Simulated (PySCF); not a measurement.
C₃H₃BrF₂. Atoms are numbered in the order given.

```xyz
9

C     -0.1780    -2.8013     0.0000
C      0.2873    -1.3886     0.0000
F      1.6183    -1.2302     0.0000
C     -0.4957    -0.3025     0.0000
F     -1.8246    -0.4130     0.0000
Br     0.1439     1.4642     0.0000
H      0.2056    -3.3282    -0.8896
H      0.2056    -3.3282     0.8896
H     -1.2739    -2.8496     0.0000
```
Charge 0, spin multiplicity 1.

The structure is a stationary point at B3LYP-D3(BJ)/def2-SVP.

The numbers are results of HF/pcSseg-1 (PySCF), not measurements.

GIAO shieldings, no solvent; atoms alike by connectivity are averaged. δ = σ(ref) − σ: ¹³C against TMS (σ = 192.6 ppm); ¹⁹F against CFCl3 (σ = 238.5 ppm); ¹H against TMS (σ = 31.99 ppm), references at their B3LYP-D3(BJ)/def2-TZVP geometries, non-relativistic (without spin–orbit terms, shifts of atoms bonded to Cl or Br come out too high).

Estimate the chemical shifts. (Estimate from the structure and the level; the computed values follow.)


```
nucleus       atoms  count  δ (ppm)
-------  ----------  -----  -------
¹³C              C2      1    159.4
¹³C              C4      1    148.7
¹³C              C1      1     15.9
¹⁹F              F5      1   -119.0
¹⁹F              F3      1   -122.3
¹H       H7, H8, H9      3     2.60
```
